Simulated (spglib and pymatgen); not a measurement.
A powder of V$_{6}$PbO$_{11}$ is hexagonal.

Simulated powder pattern, Cu Kα1, λ = 1.54056 Å (kinematic, ideal powder, no thermal factors, no anomalous dispersion; the 18 strongest lines at most, above 1 %, up to 2θ = 90°):

| 2θ (°) | I/Imax (%) |
|---|---|
| 13.41 | 15 |
| 18.78 | 55 |
| 26.84 | 24 |
| 27.00 | 27 |
| 30.59 | 52 |
| 32.37 | 64 |
| 33.53 | 100 |
| 36.14 | 11 |
| 38.08 | 40 |
| 38.44 | 11 |
| 41.14 | 45 |
| 52.01 | 13 |
| 55.31 | 40 |
| 55.51 | 31 |
| 56.28 | 22 |
| 63.69 | 29 |
| 73.27 | 11 |
| 79.66 | 11 |

**Question.** Index the lines and give the lattice centring and cell parameters.

**Answer.** Centring P, a = b = 5.840 Å, c = 13.197 Å, α = β = 90.00°, γ = 120.00°. Lines: 13.41° (0002), 18.78° (1 0 -1 1), 26.84° (1 0 -1 3), 27.00° (0004), 30.59° (1 1 -2 0), 32.37° (1 0 -1 4), 33.53° (1 1 -2 2), 36.14° (2 0 -2 1), 38.08° (2 0 -2 2), 38.44° (1 0 -1 5), 41.14° (2 0 -2 3), 52.01° (1 1 -2 6), 55.31° (2 0 -2 6), 55.51° (2 1 -3 4), 56.28° (3 0 -3 2), 63.69° (2 2 -4 0), 73.27° (3 1 -4 4), 79.66° (1 1 -2 10). The structure behind the pattern has space group P6₃/mmc (No. 194); the lines alone need not fix it.

Coordinates from mp-22371 of the Materials Project (computed, not measured). Worked out with spglib and pymatgen to 0.01 Å.
